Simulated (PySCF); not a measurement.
Gas-phase reaction: GeH3F + F2 → GeH2F2 + HF

Computed with PySCF and rigid-rotor harmonic-oscillator thermochemistry at 1 bar. † marks an energy on the PBE0/def2-TZVP geometry and frequencies; other levels use their own. 6-31G* has spherical d functions here. All species are closed-shell singlets. B3LYP is the form with VWN-RPA correlation. Ge: all electrons, no relativistic terms. GeH2F2: computed as isolated molecules; such fragments, hydroxides, amides, oligomers or adducts are transient or little studied in the gas.

B3LYP/def2-TZVP† gives ΔH°(298 K) = -581 kJ.

Q: What do PBE0/def2-TZVP, B3LYP/6-31G*, PBE0/def2-SVP† give?

A: PBE0/def2-TZVP: -586 kJ; B3LYP/6-31G*: -524 kJ; PBE0/def2-SVP†: -565 kJ. For scale, ΔH°(298 K) is -581 kJ at this level, -590 kJ at ωB97M-V/def2-TZVP†, and runs from -640 to -457 kJ over the 20 levels computed.
